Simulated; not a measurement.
A set of related cells and their volume per atom.

Cell A: Zr3N4 (Pnma), 28 atoms in the cell; this is a cell whose start was taken from, or built on, an entry of a structure database, and that this text hasn't matched to a measured one, k-point mesh 10×4×3 on the run's own vectors.
```
Zr3N4
1.0
    0.00000    -3.28801     0.00000
   -9.83789     0.00000     0.00000
    0.00000     0.00000   -10.84278
Zr N
12 16
Direct
  0.75000   0.26993   0.35314
  0.25000   0.73007   0.64686
  0.25000   0.23007   0.85314
  0.75000   0.76993   0.14686
  0.75000   0.39289   0.09332
  0.25000   0.60711   0.90668
  0.25000   0.10711   0.59332
  0.75000   0.89289   0.40668
  0.75000   0.43059   0.62486
  0.25000   0.56941   0.37514
  0.25000   0.06941   0.12486
  0.75000   0.93059   0.87514
  0.75000   0.60288   0.02811
  0.25000   0.39712   0.97189
  0.25000   0.89712   0.52811
  0.75000   0.10288   0.47189
  0.75000   0.99373   0.22536
  0.25000   0.00627   0.77464
  0.25000   0.50627   0.72536
  0.75000   0.49373   0.27464
  0.75000   0.14331   0.98201
  0.25000   0.85669   0.01799
  0.25000   0.35669   0.48201
  0.75000   0.64331   0.51799
  0.25000   0.26260   0.21509
  0.75000   0.73740   0.78491
  0.75000   0.23740   0.71509
  0.25000   0.76260   0.28491
```

Cell B: Zr3N4 (I-43d), 14 atoms in the cell, k-point mesh 8×8×8 on the run's own vectors.
```
CELL_PARAMETERS angstrom
     -3.39127     3.39127     3.39127
      3.39127    -3.39127     3.39127
      3.39127     3.39127    -3.39127
ATOMIC_POSITIONS crystal
  Zr 0.12500 0.75000 0.87500
  Zr 0.37500 0.25000 0.62500
  Zr 0.87500 0.12500 0.75000
  Zr 0.62500 0.37500 0.25000
  Zr 0.75000 0.87500 0.12500
  Zr 0.25000 0.62500 0.37500
  N  0.63392 0.63392 0.63392
  N  0.50000 0.00000 0.36608
  N  0.00000 0.86608 0.50000
  N  0.36608 0.50000 0.00000
  N  0.50000 0.00000 0.86608
  N  0.13392 0.13392 0.13392
  N  0.86608 0.50000 0.00000
  N  0.00000 0.36608 0.50000
```

Computed with an electronic-structure code (plane waves, PAW), the program's default PAW set. Each column's cells are at rest at that level. Cells are local rest points, mostly with their start's symmetry. Larger cells are relaxed from a start prepared with the learned potential CHGNet, on a coarser mesh till forces fall under 0.03 eV/Å, which some starts already meet. The meshes named are those of the closing points.

Values (Å³):

```tsv
cell	PBE
A	12.53
B	11.14
```

With PBE the value of A exceeds that of B by 1.39 Å³.

The program is a quantum-chemistry and plane-wave code.
